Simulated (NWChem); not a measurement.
|  | SMILES | formula | geometry optimised at |
|---|---|---|---|
| A | F/C=C(/Cl)[SiH2]F | C2H3ClF2Si | PBE0/def2-SVP |
| B | CO[Si@H](N)F | CH6FNOSi | B3LYP/6-31G* (spherical d) |
| C | [NH]=[Cr](=[NH])([Cl])[Cl] | CrN2H2Cl2 | PBE0/def2-SVP |
| D | CO[SiH](F)F | CH4F2OSi | PBE-D3(BJ)/def2-SVP |

Task: Rank by dipole moment, lowest first, as NWChem gives it at TPSS/STO-3G. Flexible species stand in one conformer each, which need not be the lowest.

Result: D (0.99 D), B (1.33 D), A (1.91 D), C (4.30 D)
